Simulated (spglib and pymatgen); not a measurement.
A powder of Rb₄TlSbCl₁₂ is tetragonal.

Simulated powder pattern, Cu Kα, λ = 1.54184 Å (kinematic, ideal powder, no thermal factors, no anomalous dispersion; the 18 strongest lines at most, above 1 %, up to 2θ = 90°):

| 2θ (°) | I/Imax (%) |
|---|---|
| 8.51 | 13 |
| 14.57 | 100 |
| 23.73 | 36 |
| 23.98 | 61 |
| 27.96 | 33 |
| 28.39 | 18 |
| 29.38 | 28 |
| 30.84 | 14 |
| 33.81 | 63 |
| 34.54 | 23 |
| 37.33 | 13 |
| 41.88 | 28 |
| 42.34 | 9.0 |
| 44.42 | 15 |
| 46.41 | 9.6 |
| 48.56 | 21 |
| 49.11 | 31 |
| 60.95 | 15 |

### Question
Index the lines and give the lattice centring and cell parameters.

### Answer
Centring P, a = 7.4995 Å, b = 7.4995 Å, c = 10.3862 Å, α = 90.00°, β = 90.00°, γ = 90.00°. Lines: 8.51° (001), 14.57° (101), 23.73° (200), 23.98° (112), 27.96° (211), 28.39° (103), 29.38° (202), 30.84° (113), 33.81° (220), 34.54° (004), 37.33° (213), 41.88° (312), 42.34° (204), 44.42° (321), 46.41° (313), 48.56° (400), 49.11° (224), 60.95° (404). The structure behind the pattern has space group P4/mmm (No. 123); the lines alone need not fix it.

The structure is the DFT-relaxed one (GGA, GGA+U or r2SCAN) of Materials Project entry mp-1219616. Analysis: spglib and pymatgen, 0.01 Å.
